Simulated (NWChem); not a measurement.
CHAlFNO$_{2}$; SMILES O=C=[N][Al]([OH])[F]

```xyz
7

Al    -0.0014    -0.9227     0.0000
F     -1.4656    -1.6846     0.0000
N      0.0295     0.8384     0.0000
C     -0.0092     2.0390     0.0000
O     -0.0369     3.2053     0.0000
O      1.3825    -1.8763     0.0000
H      2.2921    -1.5774     0.0000
```
Atoms are numbered in this order, from 1.

Results from NWChem. Geometry: optimised at PBE0/def2-SVP.

Question: Among these, which level gives the lowest value of “orbital gap (eV)”?
(A) TPSS/aug-pcseg-1
(B) TPSS/pcseg-2
(C) TPSS/def2-SVP
(D) TPSS/pcseg-1

Answer: A, TPSS/aug-pcseg-1. Values: TPSS/aug-pcseg-1 5.79; TPSS/pcseg-2 6.07; TPSS/pcseg-1 6.09; TPSS/def2-SVP 6.09
